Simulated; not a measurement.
System: sum formula MoOH (charge 0, sextet). The spin state was set by rule; other spins were not relaxed. 
Structure (B3LYP-D3(BJ)/def2-TZVP minimum search):
```
O
H 1 0.9646
Mo 1 1.9303 2 119.72
```
Charge 0, spin multiplicity 6.

Wanted: atomisation energy (electronic, to ground-state atoms), in kcal/mol. Cores are frozen in the correlated levels unless marked. UHF or UKS for open shells. No spin-orbit coupling. The frozen core is the preceding noble-gas configuration, with the filled d and f shells of earlier blocks. In def2 rows, elements after Kr have scalar-relativistic effective core potentials. The coupled-cluster limit lacks core correlation, which all-electron functionals hold. CBS(X,Y): correlation extrapolated as X^-3; Hartree-Fock from the larger set.

```json
[
 {"level": "r2SCAN-D4/def2-TZVPD", "program": "unnamed code + dftd4", "atomisation energy (kcal/mol)": "191.3"},
 {"level": "HSE06/def2-TZVPD", "program": "unnamed code", "atomisation energy (kcal/mol)": "186.7"},
 {"level": "MP2/def2-TZVPPD", "program": "unnamed code", "atomisation energy (kcal/mol)": "191.3"},
 {"level": "SCS-MP2/def2-SVPD", "program": "unnamed code", "atomisation energy (kcal/mol)": "186.3"}
]
```

**Question.** Predict the CCSD(T)/CBS(def2-TZVPPD,def2-QZVPPD) result.

**Answer.** 191.4 kcal/mol
